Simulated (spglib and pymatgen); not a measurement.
## SrCu₃(SnO₃)₄ in Im-3

Space group Im-3 (No. 204); a = b = c = 7.8004 Å, α = β = γ = 90.00°

```
atom  site  symmetry       x       y       z
----  ----  --------  ------  ------  ------
Sr      2a      m-3.  0.0000  0.0000  0.0000
Cu      6b     mmm..  0.0000  0.0000  0.5000
Sn      8c      .-3.  0.2500  0.2500  0.2500
O      24g       m..  0.0000  0.3094  0.1714
```

Problem. Generate every atomic position in the conventional cell.

Solution. 40 atoms, in fractional coordinates:

```tsv
atom	x	y	z
Sr	0.0000	0.0000	0.0000
Sr	0.5000	0.5000	0.5000
Cu	0.0000	0.0000	0.5000
Cu	0.0000	0.5000	0.0000
Cu	0.0000	0.5000	0.5000
Cu	0.5000	0.0000	0.0000
Cu	0.5000	0.0000	0.5000
Cu	0.5000	0.5000	0.0000
Sn	0.2500	0.2500	0.2500
Sn	0.2500	0.2500	0.7500
Sn	0.2500	0.7500	0.2500
Sn	0.2500	0.7500	0.7500
Sn	0.7500	0.2500	0.2500
Sn	0.7500	0.2500	0.7500
Sn	0.7500	0.7500	0.2500
Sn	0.7500	0.7500	0.7500
O	0.0000	0.3094	0.1714
O	0.0000	0.3094	0.8286
O	0.0000	0.6906	0.1714
O	0.0000	0.6906	0.8286
O	0.1714	0.0000	0.3094
O	0.1714	0.0000	0.6906
O	0.1906	0.3286	0.5000
O	0.1906	0.6714	0.5000
O	0.3094	0.1714	0.0000
O	0.3094	0.8286	0.0000
O	0.3286	0.5000	0.1906
O	0.3286	0.5000	0.8094
O	0.5000	0.1906	0.3286
O	0.5000	0.1906	0.6714
O	0.5000	0.8094	0.3286
O	0.5000	0.8094	0.6714
O	0.6714	0.5000	0.1906
O	0.6714	0.5000	0.8094
O	0.6906	0.1714	0.0000
O	0.6906	0.8286	0.0000
O	0.8094	0.3286	0.5000
O	0.8094	0.6714	0.5000
O	0.8286	0.0000	0.3094
O	0.8286	0.0000	0.6906
```

Structure: Materials Project mp-17119, relaxed with DFT. (spglib and pymatgen; tolerance 0.01 Å.)
